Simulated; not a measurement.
**Competing hops of interstitial Cu in Ti2AlC (P6_3/mmc), neutral cell**

Consider interstitial Cu in Ti2AlC (P6_3/mmc), neutral cell. Computed with PBE, PAW (plane waves to 420 eV).

Settings: 72 host sites, the relaxed PBE lattice, a 2×2×1 k-point mesh through Γ, smearing 0.10 eV, spin-restricted, no image-charge correction. Static, classical nuclei. Sites that were not tried may lie lower.

Barriers: single points on a 3×3×2 k-point mesh shifted by half a step along c at the bands' geometries.

```csv
Route,Start site over the lowest site run (eV),Hop (Å),Forward barrier (eV),Backward barrier (eV),Neighbours at the start,Neighbours at the saddle,Saddle order,"Forward, on the band's own sampling (eV)"
"a concerted move, in which Cu travels most",0.00,3.07,0.54,0.54,3 Al at 2.23; 6 Ti at 2.87 Å,"Al at 2.20, 2 Al at 2.42; 2 Ti at 2.59 Å","not checked, on a symmetry element",0.57
```

Paths come from nudged elastic bands with a climbing image.  A band can be held on a symmetry element, so unchecked saddle points there may be too high.
